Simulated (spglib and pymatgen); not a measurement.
Data:

```yaml
crystal:
  lattice:
    - [3.88691, 0.00000, 0.00000]
    - [0.00000, 3.88691, 0.00000]
    - [0.00000, 0.00000, 7.64057]
  atoms:
    - { symbol: Nd, position: [0.00000, 0.50000, 0.29967] }
    - { symbol: Nd, position: [0.50000, 0.00000, 0.70033] }
    - { symbol: Co, position: [0.00000, 0.00000, 0.00000] }
    - { symbol: Co, position: [0.50000, 0.50000, 0.00000] }
    - { symbol: P, position: [0.00000, 0.50000, 0.84205] }
    - { symbol: P, position: [0.50000, 0.00000, 0.15795] }
```

Find the space group, the conventional cell and the occupied Wyckoff positions.

Tetragonal, point group 4/mmm, Pearson symbol tP6; the primitive cell holds 6 atoms. Sites, in one of the equivalent choices of origin:

Space group P4/nmm, origin choice 1 (No. 129); a = b = 3.8869 Å, c = 7.6406 Å, α = β = γ = 90.00°

```csv
atom,site,symmetry,x,y,z
Nd,2c,4mm,0.0000,0.5000,0.2997
Co,2a,-4m2,0.0000,0.0000,0.0000
P,2c,4mm,0.5000,0.0000,0.1580
```

The structure is the DFT-relaxed one (GGA, GGA+U or r2SCAN) of Materials Project entry mp-1018813. (spglib and pymatgen; tolerance 0.01 Å.)
